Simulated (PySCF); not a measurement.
B(H)(Br)(Et) (C2H6BBr), SMILES CCBBr.

The structure is a stationary point at PBE0-D3(BJ)/def2-SVP. Other conformers were not sampled.

Two levels are set side by side: TDA-PBE/def2-SVPD (PySCF) and TDA-B3LYP/def2-SVPD (PySCF). Vertical, same geometry. The lowest singlet is HOMO→LUMO 100 % with PBE and HOMO→LUMO 99 % with the other functional; states are paired by order. Differences are taken from unrounded values.

```tsv
quantity	TDA-B3LYP
lowest singlet excitation (eV)	4.77
lowest triplet excitation (TDA) (eV)	4.50
first bright state (f over 0.05) (eV)	6.37
its oscillator strength	0.14
```

Task: What does TDA-PBE give, and how far is it from TDA-B3LYP? (An estimate is asked for; the answer gives what the named calculation found.)

Result: 
| quantity | TDA-PBE | TDA-PBE minus TDA-B3LYP |
|---|---|---|
| lowest singlet excitation (eV) | 4.36 | -0.41 |
| lowest triplet excitation (TDA) (eV) | 4.08 | -0.42 |
| first bright state (f over 0.05) (eV) | 5.95 | -0.42 |
| its oscillator strength | 0.10 | -0.04 |

Functionals without exact exchange tend to place singlet excitations lower, as here. Differences between two approximate levels are no errors against the true value.

Rough cost on one machine, each run with all the roots and properties that it gave: TDA-B3LYP against TDA-PBE about 2 times.
